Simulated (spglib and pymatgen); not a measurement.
**K₂HoF₅: one structure**

```cif
data_F20Ho4K8
_chemical_formula_sum 'K8 Ho4 F20'
_space_group_name_H-M_alt 'Pnma'
_space_group_IT_number 62
_space_group_name_Hall '-P 2ac 2n'
_cell_length_a 10.71149
_cell_length_b 7.18552
_cell_length_c 6.54051
_cell_angle_alpha 90.000
_cell_angle_beta 90.000
_cell_angle_gamma 90.000
loop_
_atom_site_label
_atom_site_type_symbol
_atom_site_symmetry_multiplicity
_atom_site_Wyckoff_symbol
_atom_site_fract_x
_atom_site_fract_y
_atom_site_fract_z
_atom_site_occupancy
K1 K 8 d 0.17136 0.00298 0.53480 1
Ho1 Ho 4 c 0.00262 0.25000 0.06513 1
F1 F 4 c 0.30723 0.25000 0.33818 1
F2 F 4 c 0.16629 0.25000 0.86865 1
F3 F 4 c 0.01259 0.25000 0.39612 1
F4 F 8 d 0.07662 0.53497 0.14739 1
```

Question: List the strongest reflections for Co Kα radiation (λ = 1.79026 Å).

Answer: Simulated powder pattern, Co Kα, λ = 1.79026 Å (kinematic, ideal powder, no thermal factors, no anomalous dispersion; the 30 strongest lines at most, above 1 %, up to 2θ = 90°):

| 2θ (°) | d (Å) | I/Imax (%) | hkl |
|---|---|---|---|
| 18.46 | 5.582 | 100 | (101) |
| 19.24 | 5.356 | 51 | (200) |
| 21.33 | 4.837 | 24 | (011) |
| 28.85 | 3.593 | 12 | (020) |
| 28.88 | 3.590 | 20 | (211) |
| 31.77 | 3.270 | 25 | (002) |
| 33.19 | 3.134 | 59 | (301) |
| 34.47 | 3.021 | 75 | (121) |
| 34.92 | 2.984 | 45 | (220) |
| 36.38 | 2.868 | 19 | (112) |
| 39.06 | 2.678 | 8.4 | (400) |
| 44.60 | 2.359 | 8.6 | (122) |
| 44.93 | 2.343 | 11 | (411) |
| 46.10 | 2.286 | 14 | (312) |
| 47.92 | 2.204 | 33 | (222) |
| 49.28 | 2.147 | 25 | (420) |
| 50.82 | 2.086 | 12 | (013) |
| 54.83 | 1.944 | 24 | (213) |
| 56.16 | 1.902 | 10 | (132) |
| 59.77 | 1.796 | 15 | (040) |
| 59.83 | 1.795 | 12 | (422) |
| 60.19 | 1.785 | 9.6 | (600)+(430) |
| 60.71 | 1.771 | 26 | (521) |
| 63.13 | 1.710 | 8.0 | (141) |
| 65.90 | 1.646 | 14 | (413) |
| 69.17 | 1.577 | 9.8 | (114) |
| 70.11 | 1.559 | 14 | (341) |
| 70.87 | 1.544 | 12 | (233) |
| 75.88 | 1.456 | 8.4 | (314) |
| 81.14 | 1.376 | 8.4 | (721) |

Coordinates from mp-1212022 of the Materials Project (computed, not measured). Worked out with spglib and pymatgen to 0.01 Å.
